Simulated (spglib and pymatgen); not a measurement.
Space group P2₁3 (No. 198); a = 6.3898 Å, b = 6.3898 Å, c = 6.3898 Å, α = 90.00°, β = 90.00°, γ = 90.00°

| atom | site | symmetry | x | y | z |
|---|---|---|---|---|---|
| Sb | 4a | .3. | 0.1230 | 0.1230 | 0.1230 |
| Pt | 4a | .3. | 0.5001 | 0.5001 | 0.5001 |
| Se | 4a | .3. | 0.8808 | 0.8808 | 0.8808 |

All Se atoms are moved by 0.15 Å along [010], the rest is kept.

**Question.** Which space group has the crystal after this change?

**Answer.** Monoclinic, point group 2 (order 2, from 12), Pearson symbol mP12. Sites in one of the equivalent settings:

Space group P2₁ (No. 4); a = b = c = 6.3898 Å, α = β = γ = 90.00°

| atom | site | symmetry | x | y | z |
|---|---|---|---|---|---|
| Sb | 2a | 1 | 0.3770 | 0.8770 | 0.3730 |
| Sb | 2a | 1 | 0.1230 | 0.1230 | 0.8730 |
| Pt | 2a | 1 | 0.0001 | 0.9999 | 0.2499 |
| Pt | 2a | 1 | 0.5001 | 0.5001 | 0.2501 |
| Se | 2a | 1 | 0.6192 | 0.1427 | 0.1308 |
| Se | 2a | 1 | 0.1192 | 0.4042 | 0.3692 |

Structure: Materials Project mp-1101950, relaxed with DFT. By spglib and pymatgen, symprec 0.01 Å.
